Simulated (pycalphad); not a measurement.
**Effect of Sn content in Al-Sn-Zn**

Computed with pycalphad from the COST 507 light-alloy database (1999), at 1 atm. The database dates from 1999; later assessments differ in places, in temperatures and in the compounds included. Amounts are mole fractions of atoms.

**Question.** One of these alloys has its liquidus at 631 °C, its solidus at 197 °C, and holds FCC_A1 0.97, HCP_ZN 0.02, BCT_A5 under 0.01 at 187 °C. Which?
A) Al-1.28Sn-7.23Zn (at.%)
B) Al-1.92Sn-7.23Zn (at.%)
C) Al-0.48Sn-7.23Zn (at.%)

**Answer.** C, Al-0.48Sn-7.23Zn (at.%). The others: Al-1.28Sn-7.23Zn (at.%), liquidus 626, solidus 197; Al-1.92Sn-7.23Zn (at.%), liquidus 623, solidus 197

FCC_A1 is fcc; HCP_ZN is hcp (Zn); BCT_A5 is bct (Sn).
